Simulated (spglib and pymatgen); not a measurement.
```cif
data_H2La2O4
_chemical_formula_sum 'La2 H2 O4'
_space_group_name_H-M_alt 'P21/m'
_space_group_IT_number 11
_space_group_name_Hall '-P 2yb'
_cell_length_a 4.44135
_cell_length_b 3.93499
_cell_length_c 6.41408
_cell_angle_alpha 90.000
_cell_angle_beta 107.492
_cell_angle_gamma 90.000
loop_
_atom_site_label
_atom_site_type_symbol
_atom_site_symmetry_multiplicity
_atom_site_Wyckoff_symbol
_atom_site_fract_x
_atom_site_fract_y
_atom_site_fract_z
_atom_site_occupancy
La1 La 2 e 0.66910 0.25000 0.30679 1
H1 H 2 e 0.01852 0.25000 0.92720 1
O1 O 2 e 0.24012 0.25000 0.46200 1
O2 O 2 e 0.24070 0.25000 0.93935 1
```

Compute the powder pattern for Ag Kα radiation (λ = 0.560885 Å).

Simulated powder pattern, Ag Kα, λ = 0.560885 Å (kinematic, ideal powder, no thermal factors, no anomalous dispersion; the 30 strongest lines at most, above 1 %, up to 2θ = 30°):

| 2θ (°) | d (Å) | I/Imax (%) | hkl |
|---|---|---|---|
| 5.26 | 6.117 | 29 | (001) |
| 7.59 | 4.236 | 22 | (100) |
| 7.83 | 4.108 | 43 | (-1 0 1) |
| 9.72 | 3.309 | 100 | (011) |
| 10.46 | 3.077 | 52 | (101) |
| 10.52 | 3.059 | 14 | (002) |
| 10.97 | 2.933 | 29 | (-1 0 2) |
| 11.16 | 2.883 | 32 | (110) |
| 11.33 | 2.842 | 48 | (-1 1 1) |
| 13.34 | 2.415 | 35 | (012) |
| 13.70 | 2.352 | 16 | (-1 1 2) |
| 14.53 | 2.218 | 21 | (-2 0 1) |
| 15.22 | 2.118 | 11 | (200) |
| 15.81 | 2.039 | 12 | (003) |
| 16.39 | 1.967 | 24 | (020) |
| 16.87 | 1.912 | 37 | (112) |
| 17.30 | 1.865 | 21 | (210) |
| 17.41 | 1.853 | 28 | (-1 1 3) |
| 17.72 | 1.821 | 29 | (-2 1 2) |
| 18.19 | 1.774 | 10.0 | (-1 2 1) |
| 19.39 | 1.665 | 12 | (211) |
| 19.48 | 1.658 | 19 | (121) |
| 19.77 | 1.634 | 13 | (-1 2 2) |
| 20.19 | 1.600 | 11 | (-1 0 4) |
| 21.97 | 1.472 | 13 | (-2 2 1) |
| 22.69 | 1.425 | 8.0 | (014) |
| 22.85 | 1.416 | 8.5 | (023) |
| 23.41 | 1.382 | 9.9 | (-3 1 1) |
| 25.26 | 1.283 | 9.3 | (031)+(-1 0 5) |
| 26.11 | 1.241 | 9.4 | (-1 2 4) |

Coordinates from mp-626724 of the Materials Project (computed, not measured). Worked out with spglib and pymatgen to 0.01 Å.
